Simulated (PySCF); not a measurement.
Gas-phase reaction: TiCl₃NH₂ + HCl = TiCl₄ + NH₃

Energies from PySCF, thermal terms from the rigid-rotor harmonic-oscillator model, ideal gas at 1 bar. † marks an energy on the PBE0/def2-TZVP geometry and frequencies. CCSD(T) freezes the core. All species are closed-shell singlets. B3LYP is the form with VWN-RPA correlation. TiCl₃NH₂: computed as isolated molecules; such fragments, hydroxides, amides, oligomers or adducts are transient or little studied in the gas. CCSD(T) isn't extrapolated to the basis-set limit. The harmonic model lacks anharmonicity and excited electronic states, which grow with temperature; levels with a mode under 35 cm⁻¹ are left out. Soft modes under 120 cm⁻¹ make the harmonic entropy rough for TiCl₃NH₂, TiCl₄. Warning, large T1 diagnostic: TiCl₄, TiCl₃NH₂ (CCSD(T)/def2-SVP†).

ΔH° and ΔS° at 298 K: B3LYP/def2-TZVP† -59 kJ, -32 J/K; CCSD(T)/def2-SVP† -49 kJ, -32 J/K; HF/def2-TZVP† -48 kJ, -32 J/K.

Q: With the heat capacities included, give log10 K (1 bar) at 500, 1400, 1800, 2000, 2500 K from B3LYP/def2-TZVP†, CCSD(T)/def2-SVP†, HF/def2-TZVP†.

A: 
```
T (K)  B3LYP/def2-TZVP†  CCSD(T)/def2-SVP†  HF/def2-TZVP†
-----  ----------------  -----------------  -------------
500                 4.4                3.4            3.3
1400                0.1               -0.3           -0.3
1800               -0.5               -0.8           -0.8
2000               -0.7               -1.0           -1.0
2500               -1.1               -1.3           -1.3
```
